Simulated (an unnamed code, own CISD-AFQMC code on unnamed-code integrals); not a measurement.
H3B2, SMILES `[BH-]B` (lower singlet) (charge -1, multiplicity 1). This singlet lies 0.78 eV below the relaxed triplet at the level frozen-core CCSD(T)/aug-cc-pVTZ // PBE0-D3(BJ)/def2-TZVPD (unnamed code).

Cartesian coordinates (Å):
```xyz
5

B      0.9275    -0.0929    -0.0246
B     -0.5895     0.0587     0.0160
H      2.1179    -0.2115    -0.0566
H     -1.1217     1.1430     0.1734
H     -1.3342    -0.8972    -0.1082
```
Charge -1, spin multiplicity 1.

Frozen-core correlation energies in aug-cc-pVDZ at a geometry from PBE0-D3(BJ)/def2-TZVPD, on an HF energy of -51.01647 Ha (<S^2> = 0.00). Wave-function levels are from the unnamed code, the walk from an own CISD-AFQMC code on the unnamed code integrals (time step 0.005/Ha, trial state from CCSD amplitudes, largest double 0.08).

| level | correlation energy (mHa) |
|---|---|
| MP2 | -193.9 |
| CCSD | -226.9 |
| CCSD(T) | -236.1 |
| CCSDT(Q) | -237.8 |

### Question
What correlation energy does phaseless AFQMC give, and where does it lie among these levels?

### Answer
-237.5 ± 0.3 mHa (one standard error). AFQMC minus each level: MP2 -43.6 mHa, CCSD -10.6 mHa, CCSD(T) -1.4 mHa, CCSDT(Q) +0.3 mHa.
